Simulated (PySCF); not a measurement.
Gas-phase reaction: 2 AlCl3.NH3 + AlH3 ⇌ N2 + 3 AlHCl2 + 6 H

Computed with PySCF and rigid-rotor harmonic-oscillator thermochemistry at 1 bar. † marks an energy on the PBE0/def2-TZVP geometry and frequencies. MP2 freezes the core. Open shells (unrestricted): H (multiplicity 2); the rest are closed-shell singlets. Adducts (AlCl3.NH3) have no counterpoise correction, and HF, PBE, BLYP, B3LYP and PBE0 lack dispersion. AlH3, AlHCl2: computed as isolated molecules; such fragments, hydroxides, amides, oligomers or adducts are transient or little studied in the gas. MP2 isn't extrapolated to the basis-set limit.

ωB97M-V/def2-TZVP† gives ΔH°(298 K) = 1668 kJ.

What do MP2/def2-SVP†, HF/def2-TZVP†, PBE/def2-TZVP† give?

MP2/def2-SVP†: 1526 kJ; HF/def2-TZVP†: 1294 kJ; PBE/def2-TZVP†: 1597 kJ. For scale, ΔH°(298 K) is 1668 kJ at this level, 1664 kJ at ωB97X-V/def2-TZVP†, and runs from 1284 to 1888 kJ over the 19 levels computed.
